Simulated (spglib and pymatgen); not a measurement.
BaDyFe2O5 in Pmma

Space group Pmma (No. 51); a = 7.941 Å, b = 3.979 Å, c = 7.731 Å, α = β = γ = 90.00°

```json
[
 {"atom": "Ba", "site": "2a", "symmetry": ".2/m.", "x": "0.0000", "y": "0.0000", "z": "0.0000"},
 {"atom": "Dy", "site": "2c", "symmetry": ".2/m.", "x": "0.0000", "y": "0.0000", "z": "0.5000"},
 {"atom": "Fe", "site": "2f", "symmetry": "mm2", "x": "0.2500", "y": "0.5000", "z": "0.7369"},
 {"atom": "Fe", "site": "2f", "symmetry": "mm2", "x": "0.2500", "y": "0.5000", "z": "0.2777"},
 {"atom": "O", "site": "4j", "symmetry": ".m.", "x": "0.0057", "y": "0.5000", "z": "0.6827"},
 {"atom": "O", "site": "2e", "symmetry": "mm2", "x": "0.2500", "y": "0.0000", "z": "0.3168"},
 {"atom": "O", "site": "2e", "symmetry": "mm2", "x": "0.2500", "y": "0.0000", "z": "0.6836"},
 {"atom": "O", "site": "2f", "symmetry": "mm2", "x": "0.7500", "y": "0.5000", "z": "0.0139"}
]
```

Problem. Expand the sites to the full conventional cell.

Solution. 18 atoms, in fractional coordinates:

```tsv
atom	x	y	z
Ba	0.0000	0.0000	0.0000
Ba	0.5000	0.0000	0.0000
Dy	0.0000	0.0000	0.5000
Dy	0.5000	0.0000	0.5000
Fe	0.2500	0.5000	0.7369
Fe	0.7500	0.5000	0.2631
Fe	0.2500	0.5000	0.2777
Fe	0.7500	0.5000	0.7223
O	0.0057	0.5000	0.6827
O	0.4943	0.5000	0.6827
O	0.5057	0.5000	0.3173
O	0.9943	0.5000	0.3173
O	0.2500	0.0000	0.3168
O	0.7500	0.0000	0.6832
O	0.2500	0.0000	0.6836
O	0.7500	0.0000	0.3164
O	0.2500	0.5000	0.9861
O	0.7500	0.5000	0.0139
```

Coordinates from mp-24971 of the Materials Project (computed, not measured). By spglib and pymatgen, symprec 0.01 Å.
